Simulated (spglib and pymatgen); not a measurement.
Sm2InPd2 in P4/mbm

Space group P4/mbm (No. 127); a = b = 7.796 Å, c = 3.786 Å, α = β = γ = 90.00°

```csv
atom,site,symmetry,x,y,z
Sm,4h,m.2m,0.1753,0.3247,0.5000
In,2a,4/m..,0.0000,0.0000,0.0000
Pd,4g,m.2m,0.3727,0.1273,0.0000
```

Question: Do the factor-group analysis of the Γ-point phonons.

Answer: Point group 4/mmm, 10 atoms in the primitive cell, 30 modes. Γ = 2A1g + 2A2g + 2B1g + 2B2g + 2Eg + A1u + 3A2u + 2B1u + 6Eu. Acoustic: A2u + Eu. IR active: 2A2u + 5Eu. Raman active: 2A1g + 2B1g + 2B2g + 2Eg. Silent: 2A2g + A1u + 2B1u. (Labels as in phonopy's character tables, standard setting.)

The structure is the DFT-relaxed one (GGA, GGA+U or r2SCAN) of Materials Project entry mp-20404. By spglib and pymatgen, symprec 0.01 Å.
